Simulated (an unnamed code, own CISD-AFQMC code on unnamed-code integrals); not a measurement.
CFNSi, SMILES `[C-]#[N+][Si]F` (excited triplet) (charge 0, multiplicity 3). This triplet is an excited state, 2.57 eV above the relaxed singlet at the level frozen-core CCSD(T)/cc-pVTZ // PBE0-D3(BJ)/def2-TZVP (unnamed code).

Cartesian coordinates (Å):
```xyz
4

C     -1.9397    -0.1290     0.1877
N     -0.7923     0.1098     0.0331
Si     0.8193     0.5789    -0.2198
F      1.9127    -0.5598    -0.0009
```
Charge 0, spin multiplicity 3.

Frozen-core correlation energies in cc-pVDZ at a geometry from PBE0-D3(BJ)/def2-TZVP, on an HF energy of -480.64872 Ha (<S^2> = 2.02). Wave-function levels are from the unnamed code, the walk from an own CISD-AFQMC code on the unnamed code integrals (time step 0.005/Ha, trial state from CCSD amplitudes, largest double 0.06).

```json
[
 {"level": "MP2", "correlation energy (mHa)": "-497.3"},
 {"level": "CCSD", "correlation energy (mHa)": "-515.6"},
 {"level": "CCSD(T)", "correlation energy (mHa)": "-532.9"}
]
```

Task: What correlation energy does phaseless AFQMC give, and where does it lie among these levels?

Result: -535.1 ± 0.4 mHa (one standard error). AFQMC minus each level: MP2 -37.7 mHa, CCSD -19.5 mHa, CCSD(T) -2.2 mHa.
